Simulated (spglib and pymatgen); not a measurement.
RbCaI$_{3}$: a form to analyse

An unreduced description of a crystal follows.

```yaml
crystal:
  lattice:
    - [0.00000, 0.00000, 17.37418]
    - [0.00000, -4.69371, 0.00000]
    - [10.46897, 0.00000, 0.00000]
  atoms:
    - { symbol: Ca, position: [0.71947, 0.42582, 0.45077] }
    - { symbol: Ca, position: [0.60527, 0.92582, 0.12009] }
    - { symbol: Ca, position: [0.10527, 0.42582, 0.95077] }
    - { symbol: Ca, position: [0.21947, 0.92582, 0.62009] }
    - { symbol: I, position: [0.65481, 0.92582, 0.61976] }
    - { symbol: I, position: [0.26771, 0.42582, 0.81037] }
    - { symbol: I, position: [0.44747, 0.92582, 0.99111] }
    - { symbol: I, position: [0.15481, 0.42582, 0.45110] }
    - { symbol: I, position: [0.76771, 0.92582, 0.26049] }
    - { symbol: I, position: [0.66993, 0.42582, 0.95110] }
    - { symbol: I, position: [0.05703, 0.92582, 0.76049] }
    - { symbol: I, position: [0.55703, 0.42582, 0.31037] }
    - { symbol: I, position: [0.87727, 0.42582, 0.57975] }
    - { symbol: I, position: [0.16993, 0.92582, 0.11976] }
    - { symbol: I, position: [0.37727, 0.92582, 0.49111] }
    - { symbol: I, position: [0.94747, 0.42582, 0.07975] }
    - { symbol: Rb, position: [0.98694, 0.92582, 0.35892] }
    - { symbol: Rb, position: [0.48694, 0.42582, 0.71194] }
    - { symbol: Rb, position: [0.33780, 0.42582, 0.21194] }
    - { symbol: Rb, position: [0.83780, 0.92582, 0.85892] }
```

Task: Reduce this cell to its standard setting and name the space group.

Result: Orthorhombic, point group mmm, Pearson symbol oP20; the primitive cell holds 20 atoms. Sites, in one of the equivalent choices of origin:

Space group Pnma (No. 62); a = 10.469 Å, b = 4.694 Å, c = 17.374 Å, α = β = γ = 90.00°

| atom | site | symmetry | x | y | z |
|---|---|---|---|---|---|
| Rb | 4c | .m. | 0.4265 | 0.2500 | 0.1754 |
| Ca | 4c | .m. | 0.1653 | 0.2500 | 0.9429 |
| I | 4c | .m. | 0.1657 | 0.2500 | 0.5076 |
| I | 4c | .m. | 0.0249 | 0.2500 | 0.1053 |
| I | 4c | .m. | 0.2057 | 0.7500 | 0.2851 |

Coordinates from mp-998592 of the Materials Project (computed, not measured). By spglib and pymatgen, symprec 0.01 Å.
